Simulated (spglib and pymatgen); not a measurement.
# Ba$_{3}$BiIr$_{2}$O$_{9}$ in C2/c

Space group C2/c (No. 15); a = 6.030 Å, b = 10.368 Å, c = 14.980 Å, α = 90.00°, β = 92.02°, γ = 90.00°

```csv
atom,site,symmetry,x,y,z
Ba,4e,2,0.0000,0.0070,0.2500
Ba,8f,1,0.0076,0.6673,0.0947
Bi,4a,-1,0.0000,0.0000,0.0000
Ir,8f,1,0.0159,0.3367,0.1657
O,4e,2,0.0000,0.4953,0.2500
O,8f,1,0.0357,0.1764,0.0925
O,8f,1,0.2341,0.2612,0.2609
O,8f,1,0.2716,0.4105,0.1019
O,8f,1,0.3087,0.0903,0.5727
```

**Question.** Do the factor-group analysis of the Γ-point phonons.

**Answer.** Point group 2/m, 30 atoms in the primitive cell, 90 modes. Γ = 20Ag + 22Bg + 23Au + 25Bu. Acoustic: Au + 2Bu. IR active: 22Au + 23Bu. Raman active: 20Ag + 22Bg. Silent: none. (Labels as in phonopy's character tables, standard setting.)

Structure: Materials Project mp-1194190, relaxed with DFT. By spglib and pymatgen, symprec 0.01 Å.
